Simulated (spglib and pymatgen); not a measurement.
Space group Pnma (No. 62); a = 18.167 Å, b = 4.018 Å, c = 4.112 Å, α = 90.00°, β = 90.00°, γ = 90.00°

```json
[
 {"atom": "Pr", "site": "4c", "symmetry": ".m.", "x": "0.3599", "y": "0.2500", "z": "0.2727"},
 {"atom": "As", "site": "4c", "symmetry": ".m.", "x": "0.0027", "y": "0.7500", "z": "0.3049"},
 {"atom": "Se", "site": "4c", "symmetry": ".m.", "x": "0.1872", "y": "0.2500", "z": "0.2704"}
]
```

Q: Compute the powder pattern for Ag Kα radiation (λ = 0.560885 Å).

A: Simulated powder pattern, Ag Kα, λ = 0.560885 Å (kinematic, ideal powder, no thermal factors, no anomalous dispersion; the 30 strongest lines at most, above 1 %, up to 2θ = 30°):

| 2θ (°) | I/Imax (%) | hkl |
|---|---|---|
| 7.08 | 7.7 | (400) |
| 8.59 | 21 | (201) |
| 8.75 | 24 | (210) |
| 10.63 | 47 | (600) |
| 11.20 | 40 | (011) |
| 11.75 | 80 | (211) |
| 13.21 | 40 | (601) |
| 13.26 | 100 | (411) |
| 13.32 | 33 | (610) |
| 15.68 | 29 | (002) |
| 16.05 | 32 | (020) |
| 16.31 | 7.9 | (810) |
| 17.98 | 6.8 | (212) |
| 18.98 | 16 | (602) |
| 19.29 | 19 | (620) |
| 19.51 | 9.7 | (10 1 0) |
| 20.63 | 19 | (612) |
| 20.84 | 22 | (621) |
| 21.05 | 11 | (10 1 1) |
| 22.51 | 20 | (022) |
| 22.77 | 13 | (12 0 1) |
| 22.84 | 9.6 | (12 1 0) |
| 24.17 | 7.2 | (12 1 1) |
| 24.95 | 14 | (622) |
| 25.12 | 8.1 | (10 1 2) |
| 25.70 | 8.7 | (231) |
| 25.99 | 8.9 | (413) |
| 26.44 | 14 | (431)+(11 1 2) |
| 27.82 | 10.0 | (12 1 2) |
| 27.98 | 13 | (12 2 1) |

Coordinates from mp-1209547 of the Materials Project (computed, not measured). (spglib and pymatgen; tolerance 0.01 Å.)
